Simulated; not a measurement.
A geometry optimisation was started from the structure below. [Al(Me)(OH)2]+, start shape: pyramidal, angles summing to 284°.

```xyz
9

Al     0.2237     0.4076     1.0378
C     -0.6220    -1.0571    -0.0190
H      0.1348    -1.6404    -0.5403
H     -1.3180    -0.6687    -0.7578
H     -1.1581    -1.7477     0.6289
O     -0.4744     1.6167     0.1654
H     -0.8284     2.3262    -0.3471
O      1.6206     0.4076     0.1649
H      2.4219     0.3556    -0.3327
```
Charge +1, spin multiplicity 2.

Calculation: PBE0/def2-TZVP, unrestricted as run.

After 59 energy evaluations the energy has fallen by 60.5 kcal/mol and the intended bonds are there, in a shape that is planar with angles of 105°, 108° and 148°. The end point (C1): minimum.

Final distances Al1–C2 2.216 Å, Al1–O6 1.637 Å, Al1–O8 1.635 Å; angles at Al1 105, 108, 148°.

At the end point <S²> = 0.76. Bonds are judged by distance (1.2 times the sum of covalent radii, 1.32 for bridging hydrogen, 1.5 where pieces are held stiffly; atoms across a flat four-ring of two O, N, S or halogen bridges, and doubly bridged s-block atoms, are not joined).
